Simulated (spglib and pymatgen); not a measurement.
Total pair distribution g(r) of the ideal crystal, all pairs weighted alike, broadened by a Gaussian of σ = 0.08 Å:

(r (Å), g(r)): (1.5, 0.00); (1.6, 0.01); (1.7, 0.32); (1.8, 1.75); (1.9, 2.01); (2.0, 0.50); (2.1, 0.03); (2.2, 0.00); (2.3, 0.00); (2.4, 0.00); (2.5, 0.00); (2.6, 0.00); (2.7, 0.07); (2.8, 0.62); (2.9, 2.04); (3.0, 2.80); (3.1, 1.73); (3.2, 1.28); (3.3, 1.25); (3.4, 1.18); (3.5, 0.91); (3.6, 0.73); (3.7, 1.60); (3.8, 1.99); (3.9, 1.33); (4.0, 1.01); (4.1, 1.11); (4.2, 0.83); (4.3, 0.62); (4.4, 0.50); (4.5, 0.68); (4.6, 1.04); (4.7, 1.23); (4.8, 0.80); (4.9, 0.48); (5.0, 0.36); (5.1, 0.46); (5.2, 1.02); (5.3, 1.36); (5.4, 1.23); (5.5, 0.99); (5.6, 0.76); (5.7, 0.96); (5.8, 1.17); (5.9, 1.08); (6.0, 1.27)

Q: To which candidate does the pair distribution belong?
A) Cs4FeO3, P-1 (No. 2), a = 7.0605 Å, b = 7.1190 Å, c = 9.9983 Å, α = 80.72°, β = 71.49°, γ = 64.22°
B) FeBiO3, R3m, hexagonal axes (No. 160), a = b = 5.6624 Å, c = 7.2198 Å, α = β = 90.00°, γ = 120.00°
C) Cs6Fe2O5, Cm (No. 8), a = 7.5195 Å, b = 12.2624 Å, c = 7.3619 Å, α = γ = 90.00°, β = 96.82°
D) FeBiO3, R3c, hexagonal axes (No. 161), a = b = 5.5881 Å, c = 13.9072 Å, α = β = 90.00°, γ = 120.00°

A: A, Cs4FeO3, P-1 (No. 2), a = 7.0605 Å, b = 7.1190 Å, c = 9.9983 Å, α = 80.72°, β = 71.49°, γ = 64.22°

Other candidates: FeBiO3, DFT-relaxed, Materials Project mp-23501; Cs6Fe2O5, DFT-relaxed, Materials Project mp-1105876; FeBiO3, DFT-relaxed, Materials Project mp-22949.

Coordinates from mp-1205381 of the Materials Project (computed, not measured). (spglib and pymatgen; tolerance 0.01 Å.)
